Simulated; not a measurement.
A set of cells, compared by their volume per atom.

Cell A: Ge (diamond, Fd-3m), 2 atoms in the cell, k-point mesh 10×10×10 on the run's own vectors.
```
Ge
1.0
    0.00000     2.88099     2.88099
    2.88099     0.00000     2.88099
    2.88099     2.88099     0.00000
Ge
2
Direct
  0.50000   0.50000   0.50000
  0.75000   0.75000   0.75000
```

Cell B: Ge (P4₃2₁2), 12 atoms in the cell; this is a cell whose start was taken from, or built on, an entry of a structure database, and that this text hasn't matched to a measured one, k-point mesh 6×6×6 on the run's own vectors.
```
Ge
1.0
    6.01954     0.00000     0.00000
    0.00000     6.01954     0.00000
    0.00000     0.00000     7.13376
Ge
12
Direct
  0.08721   0.08721   0.00000
  0.41279   0.58721   0.75000
  0.91279   0.91279   0.50000
  0.58721   0.41279   0.25000
  0.17053   0.37044   0.25179
  0.12956   0.67053   0.00179
  0.82947   0.62956   0.75179
  0.87044   0.32947   0.50179
  0.67053   0.12956   0.99821
  0.62956   0.82947   0.24821
  0.32947   0.87044   0.49821
  0.37044   0.17053   0.74821
```

Computed with an electronic-structure code (plane waves, PAW), its PAW set soft_1. Each column's cells are at rest at that level. No structure search was made; lower ones may exist. The meshes named are those of the closing points.

Values (Å³):

```
system    PBE
------  -----
A       23.91
B       21.54
```

With PBE the value of A exceeds that of B by 2.37 Å³.

The program is a code for electronic structure.
